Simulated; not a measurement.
## How fast states decay through Mg2PCl

A new crystal, Mg2PCl: structure, gap and complex bands. It is built by putting P for N in the Mg2NCl structure of space group R-3m, with the volume rescaled by atomic radii. The parent structure comes from the Materials Project.

Method: LDA DFT, plane waves, PAW files, in the first sound run; inputs show where later runs differ.

Report form: the programs' logs are mostly left out.

The structure was built from a prototype and need not be the compound's stable phase.

**1. Starting point**

The structure is trigonal, space group R-3m (No. 166). The conventional cell has a = 3.453 Å, b = 3.453 Å, c = 18.724 Å, α = 90.00°, β = 90.00°, γ = 120.00°. Mg has 3 P at 2.25 Å and 3 Cl at 2.87 Å and 3 Mg at 2.90 Å nearest. Nearest to P lie 6 Mg at 2.25 Å. Nearest to Cl lie 6 Mg at 2.87 Å. It derives from Mg2NCl. P for N in the Mg2NCl structure of space group R-3m. Farther neighbours and most contacts between anions are not listed.

**2. Relaxing the new crystal**

The substituted atoms don't fit the parent's cell, so cell and atoms relax together. A small smearing keeps the run stable in case the gap closes on the way.

input.yaml

```yaml
crystal:
  lattice:
    - [1.7265687696, 0.9968349439, 6.2412000772]
    - [-1.7265687696, 0.9968349439, 6.2412000772]
    - [0.0, -1.9936698878, 6.2412000772]
  atoms:
    - { symbol: Mg, position: [0.222815, 0.222815, 0.222815] }
    - { symbol: Mg, position: [0.777185, 0.777185, 0.777185] }
    - { symbol: P, position: [0.5, 0.5, 0.5] }
    - { symbol: Cl, position: [0.0, 0.0, 0.0] }
kpoints:
  mp_grid: { grid: [8, 8, 8] }
scf:
  occupations: { method: gaussian, width: 0.03 }
hamiltonian:
  xc: lda
output:
  forces: true
  stress: true
relax:
  f_tol: 0.02
  max_steps: 60
  cell: {}
```

Launch:

```
> dft run input.yaml --threads 2 --pin off --max-ram 4096MiB --backend cpu --events-out ev --progress --plain --runs-dir out
```

Elapsed: 19 s, on 2 threads of Intel Xeon Platinum 8259CL at 2.50GHz (Skylake/Cascade Lake), shared host; peak memory 0.42 GiB; 37 s of CPU time.

Relaxation path:

```
step  energy less that of the first step (eV)  largest force component (eV/Å)  pressure (GPa)  volume (Å³)
   1                                   0.0000                          3.4549           24.67        64.45
   2                                  -1.2464                          1.2796           10.47        69.21
   3                                  -1.5588                          0.3710            2.77        74.46
   4                                  -1.5970                          0.1142            0.50        76.32
   5                                  -1.5986                          0.0199            0.01        76.64
   6                                  -1.5987                          0.0004            0.00        76.68
  7*                                  -1.6058                          0.0004            0.14        76.68
   8                                  -1.6058                          0.0002            0.01        76.83
  9*                                  -1.6059                          0.0002            0.01        76.83
```

Relaxation steps marked * repeat the geometry before them on a plane-wave basis chosen anew for their cell, so energy and pressure can jump there.

Forces are held to the 12 operations that the run works with; a distortion that breaks them can't arise in this run.

```
conventional cell, symmetrised  before   after   change
                         a (Å)   3.453   3.820  +10.6 %
                         b (Å)   3.453   3.820  +10.6 %
                         c (Å)  18.724  18.236   -2.6 %
              volume (Å³/atom)   16.11   19.21  +19.2 %
```

The atoms that moved most (Å, as changes of fractional coordinates times the final cell):

```
atom     dx     dy      dz  length
 Mg1  0.000  0.000   0.175   0.175
 Mg2  0.000  0.000  -0.175   0.175
```

Numbers from this step:

```
free energy  : -5577.3969 eV
Fermi energy : 7.089 eV
pressure     : 0.01312 GPa
```

The largest force component on a free atom ends at 1.8e-4 eV/Å.

**3. The bulk crystal and its band edges**

The energy window and the wavevectors of the next steps follow from the band edges, so these are searched first, off the mesh as well.

input.yaml

```yaml
crystal:
  lattice:
    - [1.9101343312, 1.1028165703, 6.0785920346]
    - [-1.9101343312, 1.1028165703, 6.0785920346]
    - [0.0, -2.2056331406, 6.0785920346]
  atoms:
    - { symbol: Mg, position: [0.2323945332, 0.2323945332, 0.2323945332] }
    - { symbol: Mg, position: [0.7676054668, 0.7676054668, 0.7676054668] }
    - { symbol: P, position: [0.5, 0.5, 0.5] }
    - { symbol: Cl, position: [0.0, 0.0, 0.0] }
kpoints:
  mp_grid: { grid: [8, 8, 8] }
  band_path: { path: [VBM, CBM], npoints: 30 }
scf:
  occupations: { method: fixed }
hamiltonian:
  xc: lda
output:
  eigenvalues: true
  write_potential: true
  write_density: true
  volumetric_format: npy
```

It took 5.6 s on 2 threads; peak memory 0.39 GiB; 10 s of CPU time.

Numbers from this step:

| Quantity | Value |
| --- | --- |
| Fermi energy | 6.624 eV |
| gap on the k-mesh | 0.9296 eV |
| gap on path | 0.9296 eV, by band count; negative where bands overlap |
| direct gap on path | 0.9296 eV |
| edge places on path | 0, 0 1/A along the path |

Levels at VBM (eV): -6.29, -4.05, -4.05, -1.35, 0.00, 0.00, 0.93, 3.78, 4.87, 4.87.

The searched edges give 0.930 eV, as on the mesh.

**4. Complex bands, plane (110), k-mesh 12×12×12**

This step: LDA DFT, plane waves, PAW files; complex bands by layer matching along the plane's normal.

The same crystal is laid in a cell whose first two vectors span the (110) plane (indices of the standard conventional cell, whose axes can be ordered otherwise than in the bulk input). At fixed energy and wavevector in the plane the solver finds all kz, real and complex. A few wavevectors are listed, (0, 0) and (0.5, 0) in units of the plane's reciprocal vectors; the slowest state needn't be among them.

input.yaml

```yaml
crystal:
  lattice:
    - [6.466382194, 0.0, 0.0]
    - [-2.256973407, 6.220082716, 0.0]
    - [-1.128486704, 3.110041358, 1.910134331]
  atoms:
    - { symbol: Mg, position: [0.6971835996, 0.2323945332, 0.0] }
    - { symbol: Mg, position: [0.3028164004, 0.7676054668, 0.0] }
    - { symbol: P, position: [0.5, 0.5, 0.0] }
    - { symbol: Cl, position: [0.0, 0.0, 0.0] }
kpoints:
  mp_grid: { grid: [12, 12, 12] }
scf:
  occupations: { method: fixed }
hamiltonian:
  xc: lda
output:
  eigenvalues: true
  transmission:
    leads: [[0, 0]]
    kpoints: [[0.0, 0.0], [0.5, 0.0]]
    e_range: [-1.0, 1.93]
    de: 0.07
```

Wall time 61 s (2 threads); peak memory 1 GiB; 2 min of CPU time.

This step gave:

| Property | Result |
| --- | --- |
| free energy | -5577.3979 eV |
| Fermi energy | 6.623 eV |
| gap on the k-mesh | 0.9306 eV |
| level to which the leads are filled | 0.4653 eV from the Fermi level |
| decay constant at the filling level, zone centre | 0.1164 Å⁻¹ |
| decay constant at the filling level, slowest listed point | 0.1164 Å⁻¹ |

K parallel (0, 0); values up to 1.5 1/Å, a degenerate pair printed once or twice; energies at which all values exceed this have no row. Table of Im kz of the slowest decaying states by energy, zero at the highest filled level on the SCF mesh:

```
energy (eV)  decay 1 (Å⁻¹)  decay 2 (Å⁻¹)  decay 3 (Å⁻¹)  decay 4 (Å⁻¹)
      -1.00         0.0493          0.276          0.339          0.370
      -0.86         0.0872          0.334          0.366          0.511
      -0.79         0.0997          0.331          0.363          0.527
      -0.65          0.119          0.325          0.357          0.549
      -0.51          0.133          0.317          0.350          0.564
      -0.44          0.139          0.312          0.346          0.570
      -0.30          0.148          0.303          0.338          0.578
      -0.23          0.152          0.297          0.333          0.581
      -0.09          0.158          0.286          0.322          0.584
      -0.02          0.160          0.279          0.317          0.585
       0.05         0.0439          0.103          0.161          0.272
       0.12         0.0667          0.159          0.162          0.265
       0.26         0.0944          0.162          0.236          0.249
       0.40          0.111          0.158          0.232          0.275
       0.47          0.116          0.154          0.223          0.267
       0.61          0.119          0.142          0.205          0.250
       0.75          0.104          0.118          0.194          0.234
       0.82         0.0860         0.0978          0.191          0.227
       0.96          0.190          0.214          0.562          0.571
       1.10          0.192          0.203          0.554          0.570
       1.17          0.194          0.199          0.550          0.569
       1.31          0.189          0.196          0.540          0.563
       1.38          0.185          0.198          0.535          0.551
       1.52          0.175          0.200          0.523          0.529
       1.66          0.165          0.201          0.507          0.510
       1.73          0.159          0.201          0.496          0.503
       1.87          0.146          0.201          0.474          0.487
```

K parallel (0, 0). Table of Re kz of states that move upwards by energy, zero at the highest filled level on the SCF mesh:

```
energy (eV)  channel 1 (Å⁻¹)  channel 2 (Å⁻¹)
      -1.00           -0.503           -0.237
      -0.86           -0.453           -0.215
      -0.72           -0.405           -0.192
      -0.58           -0.358           -0.168
      -0.44           -0.308           -0.143
      -0.30           -0.253           -0.115
      -0.16           -0.184          -0.0819
      -0.02          -0.0647          -0.0280
       0.12                -                -
       0.26                -                -
       0.40                -                -
       0.47                -                -
       0.61                -                -
       0.75                -                -
       0.89                -                -
       1.03            -1.55           0.0898
       1.17            -1.49            0.145
       1.31            -1.44            0.188
       1.45            -1.39            0.225
       1.59            -1.35            0.259
       1.73            -1.31            0.291
       1.87            -1.28            0.322
```

K parallel (0.5, 0); values up to 1.5 1/Å, a degenerate pair printed once or twice; energies at which all values exceed this have no row. Table of Im kz of the slowest decaying states by energy, zero at the highest filled level on the SCF mesh:

```
energy (eV)  decay 1 (Å⁻¹)  decay 2 (Å⁻¹)  decay 3 (Å⁻¹)  decay 4 (Å⁻¹)
      -1.00          0.101          0.218          0.446          0.477
      -0.86          0.125          0.252          0.441          0.473
      -0.79          0.134          0.266          0.439          0.471
      -0.65          0.150          0.287          0.434          0.467
      -0.51          0.163          0.304          0.429          0.462
      -0.44          0.168          0.310          0.426          0.459
      -0.30          0.177          0.321          0.421          0.454
      -0.23          0.181          0.325          0.418          0.451
      -0.09          0.188          0.331          0.412          0.445
      -0.02         0.0420         0.0944          0.190          0.333
       0.05         0.0715          0.164          0.193          0.335
       0.12         0.0911          0.195          0.214          0.336
       0.26          0.119          0.198          0.296          0.337
       0.40          0.140          0.200          0.336          0.387
       0.47          0.148          0.200          0.334          0.383
       0.61          0.163          0.201          0.331          0.374
       0.75          0.175          0.200          0.325          0.365
       0.82          0.180          0.200          0.322          0.360
       0.96          0.188          0.198          0.314          0.350
       1.10          0.195          0.196          0.304          0.338
       1.17          0.193          0.199          0.299          0.332
       1.31          0.189          0.204          0.286          0.320
       1.38          0.186          0.206          0.279          0.313
       1.52          0.181          0.210          0.263          0.298
       1.66          0.173          0.212          0.245          0.282
       1.73          0.169          0.213          0.234          0.273
       1.87          0.160          0.210          0.214          0.254
```

At the listed wavevectors the last open channel is at -0.02 eV and the next at +0.96 eV on the grid. At +0.47 eV, the grid energy nearest the filling level (the middle of the gap on the SCF mesh), the slowest state at the listed wavevectors decays with κ = 0.116 Å⁻¹, its amplitude falling by e over 8.6 Å. Through 1 nm of this crystal that state's transmission falls by exp(−2 × 0.116 Å⁻¹ × 10 Å) = 0.097.

**5. Decaying states in the gap, plane (001), k-mesh 8×8×8**

The same for the (001) plane, at (0, 0) and (0.5, 0), to see how the decay depends on direction.

input.yaml

```yaml
crystal:
  lattice:
    - [3.820268662, 0.0, 0.0]
    - [1.910134331, 3.308449711, 0.0]
    - [1.910134331, 1.10281657, 6.078592035]
  atoms:
    - { symbol: Mg, position: [0.7676054668, 0.7676054668, 0.6971835996] }
    - { symbol: Mg, position: [0.2323945332, 0.2323945332, 0.3028164004] }
    - { symbol: P, position: [0.5, 0.5, 0.5] }
    - { symbol: Cl, position: [0.0, 0.0, 0.0] }
kpoints:
  mp_grid: { grid: [8, 8, 8] }
scf:
  occupations: { method: fixed }
hamiltonian:
  xc: lda
output:
  eigenvalues: true
  transmission:
    leads: [[0, 0]]
    kpoints: [[0.0, 0.0], [0.5, 0.0]]
    e_range: [-1.0, 1.93]
    de: 0.05
```

The job ended after 12 s (2 threads; peak memory 0.43 GiB; 16 s of CPU time).

Numbers from this step:

```yaml
free_energy: -5577.3969 eV
fermi_energy: 6.624 eV
gap_on_the_k_mesh: 0.9295 eV
level_to_which_the_leads_are_filled: 0.4648 eV from the Fermi level
decay_constant_at_the_filling_level_zone_centre: 0.1312 Å⁻¹
decay_constant_at_the_filling_level_slowest_listed_point: 0.1312 Å⁻¹
```

K parallel (0, 0); values up to 1.5 1/Å, a degenerate pair printed once or twice; energies at which all values exceed this have no row. The Im kz of the slowest decaying states by energy, zero at the highest filled level on the SCF mesh:

```
energy (eV)  decay 1 (Å⁻¹)  decay 2 (Å⁻¹)  decay 3 (Å⁻¹)  decay 4 (Å⁻¹)
     -1.000          0.114          0.756           1.17           1.19
     -0.800          0.135          0.707           1.15           1.17
     -0.600          0.149          0.647           1.14           1.15
     -0.400          0.156          0.564           1.12           1.13
     -0.200          0.159          0.424           1.10           1.11
      0.000         0.0147          0.157           1.08           1.09
      0.200          0.149          0.444           1.06           1.07
      0.400          0.136          0.535           1.04           1.05
      0.600          0.114          0.583           1.02           1.03
      0.800         0.0753          0.614          0.998           1.01
      1.000          0.634          0.976          0.987              -
      1.200          0.647          0.953          0.964              -
      1.400          0.656          0.929          0.941              -
      1.600          0.661          0.905          0.917              -
      1.800          0.662          0.879          0.892              -
```

K parallel (0.5, 0); values up to 1.5 1/Å, a degenerate pair printed once or twice; energies at which all values exceed this have no row. Im kz of the slowest decaying states against energy, zero at the highest filled level on the SCF mesh:

```
energy (eV)  decay 1 (Å⁻¹)  decay 2 (Å⁻¹)  decay 3 (Å⁻¹)  decay 4 (Å⁻¹)
      -1.00         0.0870          0.187          0.313          0.824
      -0.90          0.128          0.282          0.311          0.811
      -0.75          0.167          0.306          0.358          0.791
      -0.65          0.186          0.303          0.392          0.777
      -0.55          0.202          0.298          0.418          0.764
      -0.40          0.221          0.291          0.448          0.743
      -0.30          0.231          0.286          0.464          0.728
      -0.20          0.238          0.280          0.478          0.714
      -0.05          0.244          0.274          0.494          0.692
       0.00          0.243          0.273          0.499          0.684
       0.05          0.242          0.273          0.503          0.676
       0.15          0.235          0.274          0.511          0.661
       0.30          0.218          0.279          0.520          0.637
       0.40          0.204          0.281          0.525          0.621
       0.50          0.188          0.283          0.530          0.605
       0.60          0.168          0.285          0.533          0.588
       0.75          0.129          0.287          0.537          0.562
       0.85         0.0907          0.287          0.539          0.545
       0.95          0.287          0.527          0.540              -
       1.10          0.285          0.500          0.540              -
       1.20          0.284          0.481          0.540              -
       1.30          0.281          0.462          0.540              -
       1.45          0.276          0.433          0.538              -
       1.55          0.272          0.414          0.536              -
       1.65          0.266          0.394          0.534              -
       1.80          0.256          0.365          0.530              -
       1.90          0.246          0.346          0.527              -
```

At the listed wavevectors the last open channel is at -0.05 eV and the next at +0.95 eV on the grid. At +0.45 eV, the grid energy nearest the filling level (the middle of the gap on the SCF mesh), the slowest state at the listed wavevectors decays with κ = 0.131 Å⁻¹, its amplitude falling by e over 7.6 Å; the first such run, plane (110), gave 0.116 Å⁻¹.

**6. Band edges at another level**

This step: PBE DFT, plane waves, PAW files.

The edges again with PBE, at the same atoms.

input.yaml

```yaml
crystal:
  lattice:
    - [1.9101343312, 1.1028165703, 6.0785920346]
    - [-1.9101343312, 1.1028165703, 6.0785920346]
    - [0.0, -2.2056331406, 6.0785920346]
  atoms:
    - { symbol: Mg, position: [0.2323945332, 0.2323945332, 0.2323945332] }
    - { symbol: Mg, position: [0.7676054668, 0.7676054668, 0.7676054668] }
    - { symbol: P, position: [0.5, 0.5, 0.5] }
    - { symbol: Cl, position: [0.0, 0.0, 0.0] }
kpoints:
  mp_grid: { grid: [8, 8, 8] }
  band_path: { path: [VBM, CBM], npoints: 30 }
scf:
  occupations: { method: fixed }
hamiltonian:
  xc: pbe
output:
  eigenvalues: true
```

Elapsed: 6.2 s, on 2 threads; peak memory 0.42 GiB; 12 s of CPU time.

This step gave:

* free energy: -5686.7976 eV
* Fermi energy: 6.848 eV
* gap on the k-mesh: 1.165 eV
* gap on path: 1.165 eV, by band count; negative where bands overlap
* direct gap on path: 1.186 eV
* edge places on path: 0, 1.010 1/A along the path

Electronic bands along the path, in eV, zero at the Fermi level (highest filled level under fixed occupations); v1 is the highest filled band, c1 the lowest empty one:

```
  point     v4     v3     v2     v1    c1    c2    c3    c4
    VBM  -4.08  -1.36   0.00   0.00  1.19  3.92  5.00  5.00
halfway  -4.32  -2.65  -1.48  -0.63  2.63  3.12  4.43  6.31
    CBM  -4.55  -3.50  -1.09  -1.06  1.17  2.61  3.78  5.43
```

The searched edges give 1.17 eV, as on the mesh.

(Continued in part 2 of 2.)

[Logs are printed without paths, hosts, clocks, repeated set-up lines and the standing remarks that a program may print on its own settings, such as how far it seeks lower states.]

[Hosts, paths, dates, database ids (printed as entryN), source tags and the programs' standing remarks are cut or masked in the printed files.]

[New means built here by substitution; the compound itself may be known and measured.]
